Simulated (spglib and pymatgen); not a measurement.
This cell was written in a non-standard basis with a shifted origin.

```
CELL_PARAMETERS angstrom
     -4.13779     0.00000     0.00000
     -2.06889    -1.19448    15.32999
      2.06889     1.19448     7.66500
ATOMIC_POSITIONS crystal
  Ce 0.74532 0.46431 0.19069
  Ce 0.74532 0.97741 0.70379
  F  0.74532 0.08192 0.80830
  F  0.74532 0.65222 0.37860
  F  0.74532 0.35980 0.08618
  F  0.74532 0.78950 0.51588
  Se 0.74532 0.22086 0.94724
```

### Question
What is the symmetry of this crystal? Give space group, standard cell and sites.

### Answer
Trigonal, point group -3m, Pearson symbol hR7; the primitive cell holds 7 atoms. Sites, in one of the equivalent choices of origin:

Space group R-3m, hexagonal axes (No. 166); a = 4.138 Å, b = 4.138 Å, c = 22.995 Å, α = 90.00°, β = 90.00°, γ = 120.00°

| atom | site | symmetry | x | y | z |
|---|---|---|---|---|---|
| Ce | 6c | 3m | 0.0000 | 0.0000 | 0.2434 |
| Se | 3a | -3m | 0.0000 | 0.0000 | 0.0000 |
| F | 6c | 3m | 0.0000 | 0.0000 | 0.1389 |
| F | 6c | 3m | 0.0000 | 0.0000 | 0.4314 |

Coordinates from mp-27617 of the Materials Project (computed, not measured). By spglib and pymatgen, symprec 0.01 Å.
